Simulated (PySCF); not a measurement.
Gas-phase reaction: BH2Cl + BCl3 → 2 BCl + 2 HCl

Energies from PySCF, thermal terms from the rigid-rotor harmonic-oscillator model, ideal gas at 1 bar. † marks an energy on the PBE0/def2-TZVP geometry and frequencies; other levels use their own. MP2 and CCSD(T) freeze the core. 6-31G* has spherical d functions here. All species are closed-shell singlets. B3LYP is the form with VWN-RPA correlation. BH2Cl: computed as isolated molecules; such fragments, hydroxides, amides, oligomers or adducts are transient or little studied in the gas. MP2 isn't extrapolated to the basis-set limit. CCSD(T) isn't extrapolated to the basis-set limit.

```tsv
level	ΔH°(298 K), kJ
B3LYP/6-31G*	726
B3LYP/def2-TZVP†	___
BLYP/def2-TZVP†	650
CCSD(T)/def2-TZVPP†	___
HF/6-31G*	689
HF/def2-TZVP†	636
MP2/def2-SVP†	733
MP2/def2-TZVPP†	___
PBE/def2-TZVP†	699
PBE0/def2-SVP†	___
r2SCAN/def2-TZVP†	723
```

**Question.** Some entries are withheld; supply them.

**Answer.** 
- B3LYP/def2-TZVP†, ΔH°(298 K), kJ: 676
- CCSD(T)/def2-TZVPP†, ΔH°(298 K), kJ: 642
- MP2/def2-TZVPP†, ΔH°(298 K), kJ: 707
- PBE0/def2-SVP†, ΔH°(298 K), kJ: 752
